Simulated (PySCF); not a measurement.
Z-matrix (Å, degrees):
```
Al
H 1 1.5930
H 1 1.5930 2 118.04
```
Charge 0, spin multiplicity 2.

Problem. Estimate the total energy, dipole moment and highest occupied spin orbital that TPSSh-D3(BJ)/def2-TZVP // CAM-B3LYP-D3(BJ)/def2-TZVP (PySCF 2.14.0) returns for this input.

Solution. 
```json
{
 "total_energy": "-243.5852 Ha",
 "dipole_moment": "0.085 e·Å",
 "highest_occupied_spin_orbital": "-5.16 eV"
}
```
